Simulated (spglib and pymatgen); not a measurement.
**TlF$_{3}$ structure problem**

Space group Pnma (No. 62); a = 5.9332 Å, b = 7.0065 Å, c = 4.8001 Å, α = 90.00°, β = 90.00°, γ = 90.00°

```
atom  site  symmetry       x       y       z
----  ----  --------  ------  ------  ------
Tl      4c       .m.  0.3702  0.2500  0.0402
F       8d         1  0.1636  0.0667  0.3424
F       4c       .m.  0.0337  0.2500  0.8721
```

With the formal charges Tl +3, F -1, give the electrostatic site potentials and the Ewald energy per formula unit.

Ewald energy -59.15 eV per TlF3 (-5707 kJ/mol). Potentials: Tl (4c) -28.41 V, F (8d) 11.19 V, F (4c) 10.69 V (zero of potential: the cell average). This is the point-charge term alone, without repulsion, polarisation or covalency.

Coordinates from mp-2632 of the Materials Project (computed, not measured). By spglib and pymatgen, symprec 0.01 Å.
